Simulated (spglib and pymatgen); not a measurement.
Space group P6₃/mmc (No. 194); a = b = 6.7128 Å, c = 11.9978 Å, α = β = 90.00°, γ = 120.00°

```json
[
 {"atom": "Nb", "site": "2b", "symmetry": "-6m2", "x": "0.0000", "y": "0.0000", "z": "0.2500"},
 {"atom": "Nb", "site": "6h", "symmetry": "mm2", "x": "0.5071", "y": "0.0142", "z": "0.2500"},
 {"atom": "Ni", "site": "2a", "symmetry": "-3m.", "x": "0.0000", "y": "0.0000", "z": "0.0000"},
 {"atom": "S", "site": "4f", "symmetry": "3m.", "x": "0.6667", "y": "0.3333", "z": "0.1160"},
 {"atom": "S", "site": "12k", "symmetry": ".m.", "x": "0.1667", "y": "0.3334", "z": "0.1203"}
]
```

Primitive lattice vectors (Å):
```
 6.7128   0.0000   0.0000
-3.3564   5.8135   0.0000
 0.0000   0.0000  11.9978
```

### Question
Give the reciprocal lattice vectors (with 2π) and the volume of the Brillouin zone.

### Answer
rows in 1/Å:
```
0.9360  0.5404  0.0000
0.0000  1.0808  0.0000
0.0000  0.0000  0.5237
```

Zone volume 0.5298 Å⁻³.

### Question
Reduce the Γ-centred 6×6×4 Monkhorst–Pack mesh by symmetry and time reversal: how many points are left?

### Answer
21 of 144.

Coordinates from mp-1192540 of the Materials Project (computed, not measured). Worked out with spglib and pymatgen to 0.01 Å.
